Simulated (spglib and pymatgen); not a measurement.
# HoB4W: a form to analyse

```yaml
crystal:
  lattice:
    - [6.01480, 0.00000, 0.00000]
    - [0.00000, 11.61890, 0.00000]
    - [0.00000, 0.00000, 3.61035]
  atoms:
    - { symbol: Ho, position: [0.12775, 0.14927, 0.00000] }
    - { symbol: Ho, position: [0.87225, 0.85073, 0.00000] }
    - { symbol: Ho, position: [0.62775, 0.35073, 0.00000] }
    - { symbol: Ho, position: [0.37225, 0.64927, 0.00000] }
    - { symbol: B, position: [0.47678, 0.19343, 0.50000] }
    - { symbol: B, position: [0.52322, 0.80657, 0.50000] }
    - { symbol: B, position: [0.97678, 0.30657, 0.50000] }
    - { symbol: B, position: [0.02322, 0.69343, 0.50000] }
    - { symbol: B, position: [0.28732, 0.31362, 0.50000] }
    - { symbol: B, position: [0.71268, 0.68638, 0.50000] }
    - { symbol: B, position: [0.78732, 0.18638, 0.50000] }
    - { symbol: B, position: [0.21268, 0.81362, 0.50000] }
    - { symbol: B, position: [0.36656, 0.46808, 0.50000] }
    - { symbol: B, position: [0.63344, 0.53192, 0.50000] }
    - { symbol: B, position: [0.86656, 0.03192, 0.50000] }
    - { symbol: B, position: [0.13344, 0.96808, 0.50000] }
    - { symbol: B, position: [0.38606, 0.04751, 0.50000] }
    - { symbol: B, position: [0.61394, 0.95249, 0.50000] }
    - { symbol: B, position: [0.88606, 0.45249, 0.50000] }
    - { symbol: B, position: [0.11394, 0.54751, 0.50000] }
    - { symbol: W, position: [0.13060, 0.41581, 0.00000] }
    - { symbol: W, position: [0.86940, 0.58419, 0.00000] }
    - { symbol: W, position: [0.63060, 0.08419, 0.00000] }
    - { symbol: W, position: [0.36940, 0.91581, 0.00000] }
```

Write the same structure as an XYZ file.


```xyz
24
Lattice="6.0148 0.0000 0.0000 0.0000 11.6189 0.0000 0.0000 0.0000 3.6104" Properties=species:S:1:pos:R:3 pbc="T T T"
Ho     0.7684     1.7344     0.0000
Ho     5.2464     9.8845     0.0000
Ho     3.7758     4.0751     0.0000
Ho     2.2390     7.5438     0.0000
B      2.8677     2.2474     1.8052
B      3.1471     9.3715     1.8052
B      5.8751     3.5620     1.8052
B      0.1397     8.0569     1.8052
B      1.7282     3.6439     1.8052
B      4.2866     7.9750     1.8052
B      4.7356     2.1655     1.8052
B      1.2792     9.4534     1.8052
B      2.2048     5.4386     1.8052
B      3.8100     6.1803     1.8052
B      5.2122     0.3709     1.8052
B      0.8026    11.2480     1.8052
B      2.3221     0.5520     1.8052
B      3.6927    11.0669     1.8052
B      5.3295     5.2574     1.8052
B      0.6853     6.3615     1.8052
W      0.7855     4.8313     0.0000
W      5.2293     6.7876     0.0000
W      3.7929     0.9782     0.0000
W      2.2219    10.6407     0.0000
```

Structure: Materials Project mp-976384, relaxed with DFT. Analysis: spglib and pymatgen, 0.01 Å.
